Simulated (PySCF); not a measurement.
Gas-phase reaction: 5 CHF ⇌ C2HF5 + C3H4 (allene)

Energies from PySCF (xtb for GFN2), thermal terms from the rigid-rotor harmonic-oscillator model, ideal gas at 1 bar. † marks an energy on the PBE0/def2-TZVP geometry and frequencies; other levels use their own. MP2 and CCSD(T) freeze the core. 6-31G* has spherical d functions here. All species are closed-shell singlets. B3LYP is the form with VWN-RPA correlation. CHF: computed as isolated molecules; such fragments, hydroxides, amides, oligomers or adducts are transient or little studied in the gas. MP2 isn't extrapolated to the basis-set limit; its ΔH°(298 K) is -1785.2 kJ in def2-SVP and -1757.2 kJ in def2-TZVPP. CCSD(T) isn't extrapolated to the basis-set limit. The harmonic model lacks anharmonicity and excited electronic states, which grow with temperature; levels with a mode under 35 cm⁻¹ are left out. Internal rotation in C2HF5 is treated as a harmonic vibration of one conformer, which makes the entropy rough.

| level | ΔE electronic, kJ | ΔH°(298 K), kJ | ΔS°(298 K), J/K | ΔG°(2000 K), kJ |
|---|---|---|---|---|
| B3LYP/6-31G* | -1758 | -1695 | -539 | -647 |
| BLYP/def2-TZVP† | -1646 | -1584 | -540 | -536 |
| CCSD(T)/def2-SVP† | -1728 | -1665 | -540 | -617 |
| GFN2-xTB | -1809 | -1755 | -526 | -746 |
| M06-2X/def2-TZVP† | -1757 | -1695 | -540 | -646 |
| MP2/def2-TZVPP† | -1819 | -1757 | -540 | -709 |
| LDA/def2-TZVP† | -2016 | -1954 | -540 | -905 |
| ωB97M-V/def2-TZVP† | -1713 | -1650 | -540 | -602 |
| ωB97X-V/def2-TZVP† | -1731 | -1669 | -540 | -620 |
ΔH° is lowest at LDA/def2-TZVP† and highest at BLYP/def2-TZVP†. No reference value is set beside these.
